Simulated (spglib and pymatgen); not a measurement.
SrLaCoO₄: one structure

The cell below is in an arbitrary setting: basis, origin, orientation and order of atoms are not standard.

```yaml
crystal:
  lattice:
    - [-3.23858, 11.92498, -2.47105]
    - [-3.47290, -0.61974, 1.56082]
    - [4.03349, -5.11155, 2.17797]
  atoms:
    - { symbol: Co, position: [0.07323, 0.03828, 0.25705] }
    - { symbol: La, position: [0.42890, 0.03828, 0.25705] }
    - { symbol: O, position: [0.90682, 0.03828, 0.25705] }
    - { symbol: O, position: [0.24250, 0.03828, 0.25705] }
    - { symbol: O, position: [0.06464, 0.53828, 0.25705] }
    - { symbol: O, position: [0.56464, 0.53828, 0.25705] }
    - { symbol: Sr, position: [0.71177, 0.03828, 0.25705] }
```

What is the symmetry of this crystal? Give space group, standard cell and sites.

Tetragonal, point group 4mm, Pearson symbol tI14; the primitive cell holds 7 atoms. Sites, in one of the equivalent choices of origin:

Space group I4mm (No. 107); a = b = 3.8576 Å, c = 12.6016 Å, α = β = γ = 90.00°

```json
[
 {"atom": "Sr", "site": "2a", "symmetry": "4mm", "x": "0.0000", "y": "0.0000", "z": "0.6414"},
 {"atom": "La", "site": "2a", "symmetry": "4mm", "x": "0.0000", "y": "0.0000", "z": "0.3585"},
 {"atom": "Co", "site": "2a", "symmetry": "4mm", "x": "0.0000", "y": "0.0000", "z": "0.0029"},
 {"atom": "O", "site": "4b", "symmetry": "2mm.", "x": "0.0000", "y": "0.5000", "z": "0.4943"},
 {"atom": "O", "site": "2a", "symmetry": "4mm", "x": "0.0000", "y": "0.0000", "z": "0.8365"},
 {"atom": "O", "site": "2a", "symmetry": "4mm", "x": "0.0000", "y": "0.0000", "z": "0.1722"}
]
```

Coordinates from mp-1218161 of the Materials Project (computed, not measured). (spglib and pymatgen; tolerance 0.01 Å.)
